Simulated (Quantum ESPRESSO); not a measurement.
Worked example: self-consistent single point of Al2Cu (P1, 3 atoms in the cell) in Quantum ESPRESSO

Method of the run: LDA (PZ), GBRV 1.5 ultrasoft (LDA) pseudopotentials (plane waves; Quantum ESPRESSO).

Input:

```fortran
&control
   calculation = 'scf'
   prefix = 'scf'
   outdir = './tmp/'
   pseudo_dir = './'
   verbosity = 'high'
   tprnfor = .true.
   tstress = .true.
/
&system
   ibrav = 0
   nat = 3
   ntyp = 2
   ecutwfc = 50
   ecutrho = 400
   occupations = 'smearing'
   smearing = 'gaussian'
   degauss = 0.0073499
/
&electrons
   conv_thr = 1.0d-10
/
ATOMIC_SPECIES
Al    26.9815  al_lda_v1.uspp.F.UPF
Cu    63.5460  cu_lda_v1.2.uspp.F.UPF
ATOMIC_POSITIONS crystal
Al    0.51385500    0.00099000    0.48324900
Al   -0.02320300    0.52051200    0.50282100
Cu    0.00934800   -0.02150200    0.01392900
K_POINTS automatic
7 7 10  0 0 0
CELL_PARAMETERS angstrom
   4.10518000     0.00000000     0.00000000
   0.00000000     4.10518000     0.00000000
   0.00000000     0.00000000     2.89131000
```

Output (repeated stretches shortened):

```
     G-vector sticks info
     --------------------
     sticks:   dense  smooth     PW     G-vecs:    dense   smooth      PW
     Sum        1901     949    293                44351    15677    2713

     bravais-lattice index     =            0
     lattice parameter (alat)  =       7.7577  a.u.
     unit-cell volume          =     328.8181 (a.u.)^3
     number of atoms/cell      =            3
     number of atomic types    =            2
     number of electrons       =        25.00
     number of Kohn-Sham states=           17
     kinetic-energy cutoff     =      50.0000  Ry
     charge density cutoff     =     400.0000  Ry
     scf convergence threshold =      1.0E-10
     mixing beta               =       0.7000
     number of iterations used =            8  plain     mixing
     Exchange-correlation= SLA  PZ   NOGX NOGC
                           (   1   1   0   0   0   0   0)

     crystal axes: (cart. coord. in units of alat)
               a(1) = (   1.000000   0.000000   0.000000 )
               a(2) = (   0.000000   1.000000   0.000000 )
               a(3) = (   0.000000   0.000000   0.704308 )

     reciprocal axes: (cart. coord. in units 2 pi/alat)
               b(1) = (  1.000000  0.000000  0.000000 )
               b(2) = (  0.000000  1.000000  0.000000 )
               b(3) = (  0.000000  0.000000  1.419834 )

     ./al_lda_v1.uspp.F.UPF
     Pseudo is Ultrasoft + core correction, Zval =  3.0
     Using radial grid of  893 points,  3 beta functions with:
     Q(r) pseudized with  8 coefficients,  rinner =    0.900   0.900   0.900
                                                       0.900   0.900

     ./cu_lda_v1.2.uspp.F.UPF
     Pseudo is Ultrasoft + core correction, Zval = 19.0
     Using radial grid of  867 points,  6 beta functions with:
     Q(r) pseudized with  8 coefficients,  rinner =    1.150   1.150   1.150
                                                       1.150   1.150

     atomic species   valence    mass     pseudopotential
     Al                3.00    26.98150     Al( 1.00)
     Cu               19.00    63.54600     Cu( 1.00)

     No symmetry found

   Cartesian axes

     site n.     atom                  positions (alat units)
         1        Al     tau(   1) = (   0.5138550   0.0009900   0.3403560  )
         2        Al     tau(   2) = (  -0.0232030   0.5205120   0.3541407  )
         3        Cu     tau(   3) = (   0.0093480  -0.0215020   0.0098103  )

   Crystallographic axes

     site n.     atom                  positions (cryst. coord.)
         1        Al     tau(   1) = (  0.5138550  0.0009900  0.4832490  )
         2        Al     tau(   2) = ( -0.0232030  0.5205120  0.5028210  )
         3        Cu     tau(   3) = (  0.0093480 -0.0215020  0.0139290  )

     number of k points=   246  Gaussian smearing, width (Ry)=  0.0073
                       cart. coord. in units 2pi/alat
        k(    1) = (   0.0000000   0.0000000   0.0000000), wk =   0.0040816
        k(    2) = (   0.0000000   0.0000000   0.1419834), wk =   0.0081633
        k(    3) = (   0.0000000   0.0000000   0.2839668), wk =   0.0081633
   [... 243 lines left out ...]

     Dense  grid:    44351 G-vectors     FFT dimensions: (  50,  50,  36)

     Smooth grid:    15677 G-vectors     FFT dimensions: (  36,  36,  25)

     Initial potential from superposition of free atoms

     starting charge      23.9956, renormalised to      25.0000

     Self-consistent Calculation

     iteration #  1     ecut=    50.00 Ry     beta= 0.70
     Davidson diagonalization with overlap

---- Real-time Memory Report at c_bands before calling an iterative solver
           187 MiB given to the printing process from OS
           153 MiB allocation reported by mallinfo(arena+hblkhd)
------------------
     ethr =  1.00E-02,  avg # of iterations =  3.7

     total energy              =    -412.48452125 Ry
     estimated scf accuracy    <       5.78125451 Ry

     iteration #  2     ecut=    50.00 Ry     beta= 0.70
     Davidson diagonalization with overlap

---- Real-time Memory Report at c_bands before calling an iterative solver
           347 MiB given to the printing process from OS
           197 MiB allocation reported by mallinfo(arena+hblkhd)
------------------
     ethr =  1.00E-02,  avg # of iterations =  3.0

     total energy              =    -415.64074766 Ry
     estimated scf accuracy    <      19.04487068 Ry

     iteration #  3     ecut=    50.00 Ry     beta= 0.70
     Davidson diagonalization with overlap

---- Real-time Memory Report at c_bands before calling an iterative solver
           347 MiB given to the printing process from OS
           197 MiB allocation reported by mallinfo(arena+hblkhd)
------------------
     ethr =  1.00E-02,  avg # of iterations =  2.1

     total energy              =    -416.67352845 Ry
     estimated scf accuracy    <       2.40347030 Ry

   [... 13 blocks of this kind left out ...]

     iteration # 17     ecut=    50.00 Ry     beta= 0.70
     Davidson diagonalization with overlap

---- Real-time Memory Report at c_bands before calling an iterative solver
           351 MiB given to the printing process from OS
           201 MiB allocation reported by mallinfo(arena+hblkhd)
------------------
     ethr =  8.87E-11,  avg # of iterations =  2.0

     total energy              =    -416.83579265 Ry
     estimated scf accuracy    <          1.8E-09 Ry

     iteration # 18     ecut=    50.00 Ry     beta= 0.70
     Davidson diagonalization with overlap

---- Real-time Memory Report at c_bands before calling an iterative solver
           351 MiB given to the printing process from OS
           201 MiB allocation reported by mallinfo(arena+hblkhd)
------------------
     ethr =  7.03E-12,  avg # of iterations =  2.2

     End of self-consistent calculation

          k = 0.0000 0.0000 0.0000 (  1989 PWs)   bands (ev):

  -104.3219 -62.1599 -62.1474 -62.1311  -1.6923   3.4376   3.9289   4.5905
     4.7784   4.8087   6.4994   6.5463   8.7460   9.7325  14.7057  14.9294
    15.0332

     occupation numbers
     1.0000   1.0000   1.0000   1.0000   1.0000   1.0000   1.0000   1.0000
     1.0000   1.0000   1.0000   1.0000   0.7804   0.0000   0.0000   0.0000
     0.0000

          k = 0.0000 0.0000 0.1420 (  1977 PWs)   bands (ev):

  -104.3219 -62.1598 -62.1473 -62.1324  -1.5112   3.4979   3.9945   4.5788
     4.6434   4.6489   6.8132   6.8530   8.8437   9.8384  12.5942  15.0997
    15.1892

     occupation numbers
     1.0000   1.0000   1.0000   1.0000   1.0000   1.0000   1.0000   1.0000
     1.0000   1.0000   1.0000   1.0000   0.2713   0.0000   0.0000   0.0000
     0.0000

   [... 244 blocks of this kind left out ...]

     the Fermi energy is     8.8007 ev

!    total energy              =    -416.83579265 Ry
     estimated scf accuracy    <          6.7E-11 Ry
     smearing contrib. (-TS)   =      -0.00052219 Ry
     internal energy E=F+TS    =    -416.83527046 Ry

     The total energy is F=E-TS. E is the sum of the following terms:
     one-electron contribution =    -421.78849919 Ry
     hartree contribution      =     219.51751132 Ry
     xc contribution           =     -46.64931812 Ry
     ewald contribution        =    -167.91496447 Ry

     convergence has been achieved in  18 iterations

     Forces acting on atoms (cartesian axes, Ry/au):

     atom    1 type  1   force =    -0.01677274    0.00751902    0.00893234
     atom    2 type  1   force =     0.01103272   -0.04777615    0.00343308
     atom    3 type  2   force =     0.00574002    0.04025713   -0.01236542

     Total force =     0.068119     Total SCF correction =     0.000003

          total   stress  (Ry/bohr**3)                   (kbar)     P=      -37.92
  -0.00029751  -0.00002622  -0.00000814          -43.77       -3.86       -1.20
  -0.00002622  -0.00021607  -0.00002815           -3.86      -31.78       -4.14
  -0.00000814  -0.00002815  -0.00025975           -1.20       -4.14      -38.21

   JOB DONE.
```

The run converged in 18 iterations.

The starting cell comes from a database of computed structures (which also holds hypothetical and non-ambient phases and stackings), without a prior relaxation at this level. Its atoms were displaced at random from the sites of space group no. 123. Spin polarisation is off. With a pressure of about -4 GPa the cell is away from its equilibrium volume at this level. Forces in this geometry exceed 1 eV/Å.

Cost on one core of a shared machine: roughly 5 min.
